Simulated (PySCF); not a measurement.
C4H5ClSi, SMILES C=CC#C[SiH2]Cl.

Coordinates come from a B3LYP-D3(BJ)/def2-SVP optimisation. This is a generated structure with no PubChem entry under its InChIKey; it may be hypothetical.

Method: PBE/def2-TZVP in PySCF.

Estimate the frontier levels, gap, dipole moment and polarisability. (The exact figures need the calculation; the answer reports its results.)


The highest occupied level comes out as -6.39 eV, the lowest empty level is -2.49 eV and the orbital gap comes out as 3.90 eV. The dipole moment is 0.462 e·Å and the quadrupole, principal values (traceless, Buckingham form, about the centre of nuclear charge) is -6.76, -2.13, 8.89 D·Å. The mean static polarisability comes out as 92.9 bohr³ (13.77 Å³) and the polarisability, principal values is 56.5, 78.8, 143.5 bohr³.
